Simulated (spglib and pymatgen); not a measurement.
Space group P2₁ (No. 4); a = 6.777 Å, b = 6.674 Å, c = 8.906 Å, α = γ = 90.00°, β = 107.73°

| atom | site | symmetry | x | y | z |
|---|---|---|---|---|---|
| K | 2a | 1 | 0.2328 | 0.5164 | 0.4361 |
| Eu | 2a | 1 | 0.7318 | 0.0408 | 0.0552 |
| Ge | 2a | 1 | 0.2760 | 0.9994 | 0.1795 |
| S | 2a | 1 | 0.9252 | 0.4454 | 0.0670 |
| S | 2a | 1 | 0.0818 | 0.9974 | 0.3376 |
| S | 2a | 1 | 0.4780 | 0.2707 | 0.2093 |
| S | 2a | 1 | 0.5207 | 0.7618 | 0.2268 |

Problem. How many optical modes are there at Γ, of which symmetry, and which show in IR and Raman spectra?

Solution. Point group 2, 14 atoms in the primitive cell, 42 modes. Γ = 21A + 21B. Acoustic: A + 2B. IR active: 20A + 19B. Raman active: 20A + 19B. Silent: none. (Labels as in phonopy's character tables, standard setting.)

Structure: Materials Project mp-21903, relaxed with DFT. Analysis: spglib and pymatgen, 0.01 Å.
